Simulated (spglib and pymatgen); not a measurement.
Space group Pm-3m (No. 221); a = b = c = 3.7270 Å, α = β = γ = 90.00°

```csv
atom,site,symmetry,x,y,z
Zn,1a,m-3m,0.0000,0.0000,0.0000
Co,3c,4/mm.m,0.0000,0.5000,0.5000
C,1b,m-3m,0.5000,0.5000,0.5000
```

Q: Generate every atomic position in the conventional cell.

A: 5 atoms, in fractional coordinates:

```tsv
atom	x	y	z
Zn	0.0000	0.0000	0.0000
Co	0.0000	0.5000	0.5000
Co	0.5000	0.0000	0.5000
Co	0.5000	0.5000	0.0000
C	0.5000	0.5000	0.5000
```

Coordinates from mp-10271 of the Materials Project (computed, not measured). Worked out with spglib and pymatgen to 0.01 Å.
